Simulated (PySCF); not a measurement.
FSi, SMILES F[Si] (connectivity only; charge and spin as stated), neutral, multiplicity 2. Coordinates come from a PBE0-D3(BJ)/def2-TZVPD optimisation.

Calculation: PBE0-D3(BJ)/def2-TZVPD (PySCF).

Harmonic wavenumbers (cm⁻¹): 847. Rotational constants (GHz): 17.17 (linear); symmetry number 1.

Question: Work out the zero-point energy and the ideal-gas rigid-rotor harmonic-oscillator thermochemistry at 298.15 K and 1 atm.

Answer: ZPE = ½ Σ hcν = ½ × 847 cm⁻¹ = 1.21 kcal/mol. H − E(el) = 3.33 kcal/mol. Entropy in cal/(mol K): translation 37.47, rotation 13.69, vibration 0.17, spin 1.38, total 52.72. G − E(el) = -12.39 kcal/mol. Cp = 7.53 cal/(mol K).
